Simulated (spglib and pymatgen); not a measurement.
Er$_{3}$AlC: one structure

This cell was written in a non-standard basis with a shifted origin.

```cif
data_CAlEr3
_chemical_formula_sum 'Al1 C1 Er3'
_space_group_name_H-M_alt 'P 1'
_space_group_IT_number 1
_cell_length_a 4.80526
_cell_length_b 6.79566
_cell_length_c 6.79566
_cell_angle_alpha 60.000
_cell_angle_beta 45.000
_cell_angle_gamma 45.000
loop_
_space_group_symop_operation_xyz
  'x, y, z'
loop_
_atom_site_label
_atom_site_type_symbol
_atom_site_fract_x
_atom_site_fract_y
_atom_site_fract_z
_atom_site_occupancy
Al1 Al 0.69150 0.50234 0.69214 1
C1 C 0.19150 0.00234 0.19214 1
Er1 Er 0.69150 0.00234 0.19214 1
Er2 Er 0.69150 0.00234 0.69214 1
Er3 Er 0.69150 0.50234 0.19214 1
```

What is the symmetry of this crystal? Give space group, standard cell and sites.

Cubic, point group m-3m, Pearson symbol cP5, anti-perovskite structure; the primitive cell holds 5 atoms. Sites, in one of the equivalent choices of origin:

Space group Pm-3m (No. 221); a = b = c = 4.805 Å, α = β = γ = 90.00°

| atom | site | symmetry | x | y | z |
|---|---|---|---|---|---|
| Er | 3c | 4/mm.m | 0.0000 | 0.5000 | 0.5000 |
| Al | 1a | m-3m | 0.0000 | 0.0000 | 0.0000 |
| C | 1b | m-3m | 0.5000 | 0.5000 | 0.5000 |

The structure is the DFT-relaxed one (GGA, GGA+U or r2SCAN) of Materials Project entry mp-568021. (spglib and pymatgen; tolerance 0.01 Å.)
